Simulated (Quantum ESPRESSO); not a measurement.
```xyz
10
Lattice="0.0000 5.2222 5.3804 5.2222 0.0000 5.3804 5.2222 5.2222 0.0000" Properties=species:S:1:pos:R:3 pbc="T T T"
K      7.8332     7.8332     8.0706
K      2.6111     2.6111     2.6902
Li     5.2222     5.2222     5.3804
Bi     0.0000     0.0000     0.0000
Cl     2.7017     5.2222     5.3804
Cl     7.7426     5.2222     5.3804
Cl     5.2222     2.7017     5.3804
Cl     5.2222     7.7426     5.3804
Cl     5.2222     5.2222     2.7202
Cl     5.2222     5.2222     8.0406
```
The cell was made here from a computed Materials Project entry: strained by +2 % along the cube axis and by -1 % across it, atoms relaxed (PBE without dispersion, pw.x of a modified build of Quantum ESPRESSO, symmetry kept). The parent is K2LiBiCl6 in Fm-3m; whether this form has been observed was not checked. Stability against distortions was not tested.

A lattice sum over point charges, one formal value an element (K +1, Li +1, Bi +3, Cl -1), with no Sternheimer factor, costs far less than a self-consistent run. Taken along the main axis of each site's self-consistent tensor, it gives:

| site | V along that axis, point charges (a.u.) |
|---|---|
| Cl1 (atoms 5, 6, 7, 8) | 0.042 |
| Cl2 (atoms 9, 10) | 0.038 |

Question: How do the values of a PBE PAW density (pw.x of Quantum ESPRESSO, JTH datasets) with the all-electron reconstruction of Petrilli and co-workers compare?

Answer: 
```json
[
 {"site": "Cl1", "Vzz, PAW (a.u.)": "1.018", "PAW over point charges": "24"},
 {"site": "Cl2", "Vzz, PAW (a.u.)": "0.990", "PAW over point charges": "26"}
]
```
  Cores are frozen. Against all-electron runs on small test molecules, this scheme's |Vzz| missed by −3 to −9 % on Cl.
